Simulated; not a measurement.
Defect migration in TeO2 (P4_12_12): O vacancy, charge state +2. The step: a nearby O atom hops onto the vacant site; the atom moves 2.53 Å along (0.45, 0.17, -0.11) of the unit cell; the moving atom starts with neighbours Te at 1.90, Te at 2.21 Å and ends with Te at 1.89, Te at 2.33 Å. DFT values are from the program (plane-wave PAW, 420 eV unless said) in a cell of 48 host sites, spin-restricted, static, with no finite-size correction. The charge state is imposed; whether it is stable for some Fermi level was not computed. Forms of the defect that were not tried may lie lower. For the PBE band: the check of the saddle point's order was inconclusive.

| Level | Forward barrier (eV) | Cost of the band or of the saddle's single point |
|---|---|---|
| CHGNet universal potential (has no charge state), its own band | 0.30 | - |
| PBE, the Γ point alone, band relaxed | 0.64 | about 23 core-minutes (a rough figure) |
| PBE, a 2×2×2 k-point mesh shifted by half a step, same geometries | 0.59 | roughly 2.1 core-minutes |
| r2SCAN at 500 eV, the Γ point alone, same geometries | 0.77 | very roughly 60 core-seconds |
| HSE06, Γ point alone, same geometries | … | around 4 core-minutes (rough) |

Task: Complete the blanks.

Result: 
- HSE06, Γ point alone, same geometries, Forward barrier (eV): 0.85

The program is a code for electronic structure.
